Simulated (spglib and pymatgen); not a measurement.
The cell below is in an arbitrary setting: basis, origin, orientation and order of atoms are not standard.

```
Rb2WO4
1.0
   11.21656   -13.56995     2.60215
    3.69905   -11.64247     4.02869
  -10.20738     6.52259    -3.35957
O Rb W
8 4 2
Cartesian
 10.77447 -13.19851   2.55239
 -4.42239   0.93735  -1.00386
  1.34807  -5.53641   1.76878
 10.63261 -16.20587   3.92574
 12.42278 -22.11372   5.74429
  6.19569 -16.15704   3.33881
 -1.45531  -7.99247   2.04678
  3.22862  -7.22722   0.28817
  4.47227 -13.76232   2.80200
  3.36348  -9.90237   1.43067
 -1.59017  -5.31732   0.90428
 -2.69896  -1.45737  -0.46704
 -0.15436  -9.21877   2.19482
  1.92766  -6.00092   0.14013
```

Q: Find the space group, the conventional cell and the occupied Wyckoff positions.

A: Monoclinic, point group 2/m, Pearson symbol mS28; the primitive cell holds 14 atoms. Sites, in one of the equivalent choices of origin:

Space group C2/m (No. 12); a = 12.8631 Å, b = 6.2904 Å, c = 7.8907 Å, α = γ = 90.00°, β = 116.00°

```
atom  site  symmetry       x       y       z
----  ----  --------  ------  ------  ------
Rb      4i         m  0.1550  0.0000  0.7468
Rb      4i         m  0.0107  0.5000  0.2362
W       4i         m  0.1754  0.0000  0.2248
O       8j         1  0.1423  0.2323  0.0795
O       4i         m  0.3280  0.0000  0.3756
O       4i         m  0.0919  0.0000  0.3568
```

Structure: Materials Project mp-18864, relaxed with DFT. By spglib and pymatgen, symprec 0.01 Å.
